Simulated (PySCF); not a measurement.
Gas-phase reaction: 2 CH3GeH3 + C4H10 (isobutane) ⇌ Ge2H6 + 2 C3H8

Energies from PySCF, thermal terms from the rigid-rotor harmonic-oscillator model, ideal gas at 1 bar. † marks an energy on the PBE0/def2-TZVP geometry and frequencies; other levels use their own. CCSD(T) freezes the core. All species are closed-shell singlets. Ge: all electrons, no relativistic terms. CCSD(T) isn't extrapolated to the basis-set limit. The harmonic model lacks anharmonicity and excited electronic states, which grow with temperature; levels with a mode under 35 cm⁻¹ are left out. Internal rotation in CH3GeH3, C4H10 (isobutane), Ge2H6, C3H8 is treated as a harmonic vibration of one conformer, which makes the entropy rough.

```csv
level,"ΔE electronic, kJ","ΔH°(298 K), kJ","ΔS°(298 K), J/K","ΔG°(800 K), kJ"
CCSD(T)/def2-SVP†,-17,-11,5,-13
PBE0/def2-SVP†,-23,-16,5,-18
PBE0/def2-TZVP,-18,-11,5,-13
ωB97M-V/def2-TZVP†,-8,-1,5,-4
ωB97X-V/def2-TZVP†,-9,-2,5,-5
```
ΔH° is lowest at PBE0/def2-SVP† and highest at ωB97M-V/def2-TZVP†. No reference value is set beside these.
